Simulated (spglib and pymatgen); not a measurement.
Simulated powder pattern, Cu Kα1, λ = 1.54056 Å (kinematic, ideal powder, no thermal factors, no anomalous dispersion; the 14 strongest lines at most, above 1 %, up to 2θ = 90°):

| 2θ (°) | I/Imax (%) |
|---|---|
| 13.66 | 75 |
| 17.07 | 20 |
| 20.17 | 22 |
| 20.68 | 58 |
| 27.92 | 94 |
| 29.22 | 100 |
| 35.77 | 40 |
| 37.12 | 9.4 |
| 38.32 | 14 |
| 45.97 | 11 |
| 51.60 | 15 |
| 52.88 | 11 |
| 60.29 | 13 |
| 69.88 | 11 |

Task: To which candidate does the pattern belong?
A. LiAlSiH2O5, Pna2₁ (No. 33), a = 10.3792 Å, b = 8.2880 Å, c = 5.0168 Å, α = β = γ = 90.00°
B. CaAl2Si2H4O10, Cmcm (No. 63), a = 5.8993 Å, b = 8.9012 Å, c = 13.2660 Å, α = β = γ = 90.00°
C. CaAl2SiH4O8, I4₁/a, origin choice 1 (No. 88), a = b = 5.0085 Å, c = 23.4358 Å, α = β = γ = 90.00°
D. Na2AlSi3HO9, P-1 (No. 2), a = 7.2714 Å, b = 7.3445 Å, c = 8.7927 Å, α = 80.42°, β = 79.15°, γ = 64.46°

Result: A, LiAlSiH2O5, Pna2₁ (No. 33), a = 10.3792 Å, b = 8.2880 Å, c = 5.0168 Å, α = β = γ = 90.00°

Other candidates: CaAl2Si2H4O10, DFT-relaxed, Materials Project mp-733653; Na2AlSi3HO9, DFT-relaxed, Materials Project mp-706617; CaAl2SiH4O8, DFT-relaxed, Materials Project mp-643941.

Structure: Materials Project mp-697020, relaxed with DFT. Worked out with spglib and pymatgen to 0.01 Å.
